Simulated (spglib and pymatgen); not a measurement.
```cif
data_Al40Nd4Ru8
_chemical_formula_sum 'Nd4 Al40 Ru8'
_space_group_name_H-M_alt 'Cmcm'
_space_group_IT_number 63
_space_group_name_Hall '-C 2c 2'
_cell_length_a 9.06669
_cell_length_b 10.24303
_cell_length_c 9.13515
_cell_angle_alpha 90.000
_cell_angle_beta 90.000
_cell_angle_gamma 90.000
loop_
_atom_site_label
_atom_site_type_symbol
_atom_site_symmetry_multiplicity
_atom_site_Wyckoff_symbol
_atom_site_fract_x
_atom_site_fract_y
_atom_site_fract_z
_atom_site_occupancy
Nd1 Nd 4 c 0.00000 0.12387 0.75000 1
Al1 Al 8 f 0.00000 0.62276 0.05054 1
Al2 Al 8 e 0.22868 0.00000 0.00000 1
Al3 Al 8 f 0.00000 0.16125 0.10154 1
Al4 Al 8 g 0.27382 0.13502 0.25000 1
Al5 Al 8 g 0.14885 0.36888 0.25000 1
Ru1 Ru 8 d 0.25000 0.25000 0.00000 1
```

**Question.** Do the factor-group analysis of the Γ-point phonons.

**Answer.** Point group mmm, 26 atoms in the primitive cell, 78 modes. Γ = 10Ag + 9B1g + 6B2g + 8B3g + 8Au + 12B1u + 14B2u + 11B3u. Acoustic: B1u + B2u + B3u. IR active: 11B1u + 13B2u + 10B3u. Raman active: 10Ag + 9B1g + 6B2g + 8B3g. Silent: 8Au. (Labels as in phonopy's character tables, standard setting.)

**Question.** Which tensor components does the point group allow?

**Answer.** 
```
Quantity                                                                               Result
------------------------  -------------------------------------------------------------------
Point group                                                                               mmm
Centre of inversion                                                                       yes
Chiral (Sohncke) group                                                                     no
Spontaneous polarisation                                                            forbidden
Dielectric tensor                                       3 independent; non-zero ε11, ε22, ε33
Piezoelectric tensor                                                                 all zero
Elastic tensor            9 independent; non-zero C11, C12, C13, C22, C23, C33, C44, C55, C66
```

(Cartesian frame: a along x, b in the xy plane; Voigt indices.)

Coordinates from mp-1209876 of the Materials Project (computed, not measured). Analysis: spglib and pymatgen, 0.01 Å.
